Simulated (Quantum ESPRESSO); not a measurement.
NaLi2BrO, space group P4/mmm (No. 123):

```
Li2NaBrO
1.0
    4.73818     0.00000     0.00000
    0.00000     3.98867     0.00000
    0.00000     0.00000     3.98867
Na Li Br O
1 2 1 1
Cartesian
  2.36909   0.00000   0.00000
  0.00000   1.99433   0.00000
  0.00000   0.00000   1.99433
  2.36909   1.99433   1.99433
  0.00000   0.00000   0.00000
```
The cell was made here from a computed Materials Project entry: one of 3 Li replaced by Na, cell and atoms relaxed (PBE without dispersion, pw.x of a modified build of Quantum ESPRESSO, symmetry kept). The parent is Li3BrO in Pm-3m; whether this form has been observed was not checked. The swapped cell is a model, not a known phase. Stability against distortions was not tested.

```json
[
 {"site": "Na", "Wyckoff letter": "b", "site symmetry": "4/mmm"},
 {"site": "Li", "Wyckoff letter": "f", "site symmetry": "mmm"},
 {"site": "Br", "Wyckoff letter": "d", "site symmetry": "4/mmm"},
 {"site": "O", "Wyckoff letter": "a", "site symmetry": "4/mmm"}
]
```

Cores are frozen. Against all-electron runs on small test molecules, this scheme's |Vzz| missed by +6 % on Li, −5 % on Br, −2 to +6 % on O. Na had no test against all-electron runs.

### Question
Where does symmetry force the field gradient to vanish or to be axial, and what does PBE PAW (JTH datasets; density from pw.x of Quantum ESPRESSO, gradients reconstructed from it by a script) give?

### Answer
```
site                                by symmetry  Vzz (a.u.)   η_Q
----  -----------------------------------------  ----------  ----
Na    axial, η = 0 (an axis of order 3 or more)      -0.242  0.00
Li                                    η is free      -0.071  0.07
Br    axial, η = 0 (an axis of order 3 or more)       0.552  0.00
O     axial, η = 0 (an axis of order 3 or more)      -0.117  0.00
```
